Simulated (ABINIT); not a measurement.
Troubleshooting ABINIT: a failed run on Ti3Ga (P6_3/mmc, 8 atoms in the cell). The aim is a self-consistent single point with DFT, LDA (PW92), plane waves, PAW (JTH v2.0 LDA PAW).

Cell that was meant: a = 5.6869 Å, b = 5.6869 Å, c = 4.6189 Å, α = 90.00°, β = 90.00°, γ = 120.00°.

Part of the input:

```
ngkpt 3 3 3
nshiftk 1
shiftk 0 0 0
nstep 4
tolvrs 1.0e-12
prtwf 0
prtden 0
```

Output (repeated stretches shortened):

```
--- !BeginCycle
solver: {iscf: 17, nstep: 4, nline: 4, wfoptalg: 10, }
tolerances: {tolvrs: 1.00E-12, }
...

     iter   Etot(hartree)      deltaE(h)  residm     nres2
 ETOT  1  -504.49078586039    -5.045E+02 5.025E+00 2.172E+01
 ETOT  2  -511.22021978357    -6.729E+00 8.470E-02 8.123E+01
 ETOT  3  -511.19127656035     2.894E-02 4.946E-02 5.786E+01
 ETOT  4  -511.06765028434     1.236E-01 2.010E-02 7.101E-01

 Cartesian components of stress tensor (hartree/bohr^3)
  sigma(1 1)=  6.03057372E-04  sigma(3 2)=  0.00000000E+00
  sigma(2 2)=  6.03057371E-04  sigma(3 1)=  0.00000000E+00
  sigma(3 3)=  5.86865675E-04  sigma(2 1)=  1.23600725E-13
 scprqt:  WARNING -
  nstep=    4 was not enough SCF cycles to converge;
  density residual=  7.101E-01 exceeds tolvrs=  1.000E-12

 ----iterations are completed or convergence reached----

 reduced coordinates (array xred) for    8 atoms
       0.170600000000      0.341200000000      0.750000000000
   [... lines left out ...]
 Fermi (or HOMO) energy (hartree) =   0.28525   Average Vxc (hartree)=  -0.41558
 Fermi (or HOMO) energy (eV) =   7.76202   Average Vxc (eV)= -11.30840
   [... lines left out ...]
 prteigrs : prtvol=0 or 1, do not print more k-points.

--- !EnergyTerms
kinetic             :  5.68054107601431E+01
hartree             :  1.06101734511940E+02
xc                  : -2.29148281308410E+01
Ewald energy        : -3.62656776941693E+02
psp_core            :  2.17311202563637E+01
local_psp           : -3.09002075982632E+02
internal            : -5.10943337573853E+02
'-kT*entropy'       : -5.74622625898499E-05
total_energy        : -5.10943395036115E+02
total_energy_eV     : -1.39034768530594E+04
...

-Cartesian components of stress tensor (GPa)         [Pressure= -1.7584E+01 GPa]
- sigma(1 1)=  1.77425574E+01  sigma(3 2)=  0.00000000E+00
- sigma(2 2)=  1.77425574E+01  sigma(3 1)=  0.00000000E+00
- sigma(3 3)=  1.72661814E+01  sigma(2 1)=  3.63645825E-09

 Calculation completed.
```

### Question
Diagnose the run.

### Answer
The fault is an iteration limit that is too low. The loop is cut before its threshold is met, so whatever is printed at the end is not self-consistent. To fix it, raise the limit, or leave it to the default. The run ended unconverged after 4 iterations.

An input that runs soundly differs in these lines (not the only fix; some lines may just follow from the change or write a value another way):
```diff
-nstep 4
+nstep 80
```

With that input, the run converged in 16 iterations: free energy E − TS -13906.93 eV; Fermi level (on the code's own zero) 7.83 eV; pressure -7.32 GPa; largest force (vector length) 0.050 eV/Å (DFT, LDA (PW92), plane waves, PAW (JTH v2.0 LDA PAW)).

On the sound input: the starting cell comes from a database of computed structures (which also holds hypothetical and non-ambient phases and stackings), without a prior relaxation at this level. Spin polarisation is off. With a pressure of about -7 GPa the cell is away from its equilibrium volume at this level. Without a gap this mesh is coarse (it stands for a supercell whose shortest vector is 14 Å).
